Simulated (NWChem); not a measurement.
|  | SMILES | formula | geometry optimised at |
|---|---|---|---|
| A | [F][W](=[S])([OH])=[NH] | WNH2SOF | PBE0/def2-SVP |
| B | O=C1CC[SiH2]1 | C3H6OSi | B3LYP/6-31G* (spherical d) |
| C | CC1(Cl)CC1 | C4H7Cl | PBE0/def2-SVP |
| D | FC(C(=C)Cl)=C | C4H4ClF | PBE0/def2-SVP |

Problem. Rank by dipole moment, lowest first, as NWChem gives it at PW91/def2-SVP; def2 core potentials past Kr. Flexible species stand in one conformer each, which need not be the lowest.

Solution. D (0.13 D), C (1.70 D), B (2.40 D), A (3.60 D)
